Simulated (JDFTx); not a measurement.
An input for JDFTx (a modified build) (YRh(110), CANDLE, water, 0.5 M NaF; bohr, hartree) and the course of its log:

```
lattice \
  6.4588004351 0.0000000000 0.0000000000 \
  0.0000000000 9.1341231641 0.0000000000 \
  0.0000000000 0.0000000000 44.0306187038
coords-type Lattice
ion Rh 0.0000000000 0.5000000000 -0.1478068772 0
ion Rh 0.0000000000 0.0000000000 -0.0518623370 0
ion Rh 0.0000000000 0.5000000000 0.0518623370 0
ion Rh 0.0000000000 0.0000000000 0.1478068772 0
ion Y 0.5000000000 0.0000000000 -0.1579229526 0
ion Y 0.5000000000 0.5000000000 -0.0518623370 0
ion Y 0.5000000000 0.0000000000 0.0518623370 0
ion Y 0.5000000000 0.5000000000 0.1579229526 0
ion-species pseudo/rh_pbe_v1.4.upf
ion-species pseudo/y_pbe_v1.4.upf
elec-cutoff 20 100
elec-ex-corr gga-PBE
coulomb-interaction Slab 001
coulomb-truncation-embed 0 0 0
kpoint-folding 6 4 1
elec-smearing Fermi 0.01
elec-n-bands 68
target-mu -0.073131
electronic-scf nIterations 100 energyDiffThreshold 1e-07
fluid LinearPCM
pcm-variant CANDLE
fluid-solvent H2O
fluid-cation Na+ 0.5
fluid-anion F- 0.5
fluid-minimize nIterations 400 knormThreshold 1e-12
wavefunction read f0.wfns
elec-initial-eigenvals f0.eigenvals
elec-initial-fillings read f0.fillings
fluid-initial-state f0.fluidState
dump-name f0_u0.$VAR
dump End State Ecomponents EigStats BandEigs Forces ElecDensity IonicPositions Fillings Kpoints Dtot FluidDebug BoundCharge FluidDensity
```

```
[one cycle in 5 is shown, and the last three; fluid-solver lines are left out]
	FillingsUpdate:  mu: -0.073131000  nElectrons: 108.725557
SCF: Cycle:  0   G: -469.984960483918769   dG: +2.962e+00   |Residual|: 1.875e-01   |deigs|: 4.071e-06
	FillingsUpdate:  mu: -0.073131000  nElectrons: 129.496008
SCF: Cycle:  5   G: -369.962752476569449   dG: +1.009e+02   |Residual|: 9.686e-01   |deigs|: 1.057e-01
	FillingsUpdate:  mu: -0.073131000  nElectrons: 106.647709
SCF: Cycle: 10   G: -472.207541162183418   dG: -1.098e+00   |Residual|: 2.200e-01   |deigs|: 1.017e-02
	FillingsUpdate:  mu: -0.073131000  nElectrons: 108.753350
SCF: Cycle: 15   G: -470.111755846384995   dG: -1.744e-02   |Residual|: 1.687e-01   |deigs|: 2.008e-04
	FillingsUpdate:  mu: -0.073131000  nElectrons: 110.497590
SCF: Cycle: 20   G: -466.812930955415254   dG: +1.536e+00   |Residual|: 2.682e-01   |deigs|: 4.817e-03
	FillingsUpdate:  mu: -0.073131000  nElectrons: 114.355219
SCF: Cycle: 25   G: -456.902913969739473   dG: -3.947e+00   |Residual|: 4.004e-01   |deigs|: 4.689e-03
	FillingsUpdate:  mu: -0.073131000  nElectrons: 111.287615
SCF: Cycle: 30   G: -465.337936739570864   dG: -2.439e+00   |Residual|: 2.777e-01   |deigs|: 5.046e-03
	FillingsUpdate:  mu: -0.073131000  nElectrons: 108.727996
SCF: Cycle: 35   G: -469.577721594426464   dG: +5.787e-01   |Residual|: 1.890e-01   |deigs|: 2.764e-03
	FillingsUpdate:  mu: -0.073131000  nElectrons: 108.973241
SCF: Cycle: 40   G: -469.252863413796717   dG: -2.125e+00   |Residual|: 1.984e-01   |deigs|: 7.662e-03
	FillingsUpdate:  mu: -0.073131000  nElectrons: 116.557911
SCF: Cycle: 45   G: -448.493548756087364   dG: +2.729e+00   |Residual|: 4.962e-01   |deigs|: 2.842e-03
	FillingsUpdate:  mu: -0.073131000  nElectrons: 111.804582
SCF: Cycle: 50   G: -463.860994483869547   dG: +1.610e+00   |Residual|: 3.043e-01   |deigs|: 3.503e-03
	FillingsUpdate:  mu: -0.073131000  nElectrons: 110.822593
SCF: Cycle: 55   G: -466.102966167565739   dG: +4.118e-01   |Residual|: 2.663e-01   |deigs|: 1.147e-03
	FillingsUpdate:  mu: -0.073131000  nElectrons: 107.814423
SCF: Cycle: 60   G: -470.788663471450889   dG: +1.124e-01   |Residual|: 1.562e-01   |deigs|: 7.128e-04
	FillingsUpdate:  mu: -0.073131000  nElectrons: 107.502628
SCF: Cycle: 65   G: -471.146888983963549   dG: +1.000e-01   |Residual|: 1.428e-01   |deigs|: 7.636e-04
	FillingsUpdate:  mu: -0.073131000  nElectrons: 111.514056
SCF: Cycle: 70   G: -464.218846630850180   dG: -9.735e+00   |Residual|: 2.964e-01   |deigs|: 1.421e-02
	FillingsUpdate:  mu: -0.073131000  nElectrons: 107.717639
SCF: Cycle: 75   G: -470.828314436150777   dG: -1.683e+00   |Residual|: 1.473e-01   |deigs|: 8.388e-03
	FillingsUpdate:  mu: -0.073131000  nElectrons: 108.543047
SCF: Cycle: 80   G: -469.836580319035022   dG: -1.113e+01   |Residual|: 1.801e-01   |deigs|: 2.659e-02
	FillingsUpdate:  mu: -0.073131000  nElectrons: 109.614992
SCF: Cycle: 85   G: -468.177580938944232   dG: +9.347e-02   |Residual|: 2.201e-01   |deigs|: 4.330e-04
	FillingsUpdate:  mu: -0.073131000  nElectrons: 107.027572
SCF: Cycle: 90   G: -471.505377753141829   dG: -4.023e+00   |Residual|: 1.238e-01   |deigs|: 1.902e-02
	FillingsUpdate:  mu: -0.073131000  nElectrons: 107.426292
SCF: Cycle: 95   G: -471.102619351450357   dG: +2.371e-01   |Residual|: 1.380e-01   |deigs|: 1.686e-03
	FillingsUpdate:  mu: -0.073131000  nElectrons: 108.819743
SCF: Cycle: 97   G: -469.402054517859199   dG: +1.078e+00   |Residual|: 1.890e-01   |deigs|: 5.475e-03
	FillingsUpdate:  mu: -0.073131000  nElectrons: 110.781695
SCF: Cycle: 98   G: -465.819867120468587   dG: +3.582e+00   |Residual|: 2.664e-01   |deigs|: 1.139e-02
	FillingsUpdate:  mu: -0.073131000  nElectrons: 112.688314
SCF: Cycle: 99   G: -461.101255881214911   dG: +4.719e+00   |Residual|: 3.457e-01   |deigs|: 1.005e-02
SCF: None of the convergence criteria satisfied after 100 iterations.
IonicMinimize: Iter:   0  G: -461.101255881214911  |grad|_K:  0.000e+00
IonicMinimize: Converged (|grad|_K<1.000000e-04).
```

This run gave no converged result. The electronic loop ended without meeting its threshold, so the last energy, electron count and forces aren't results.
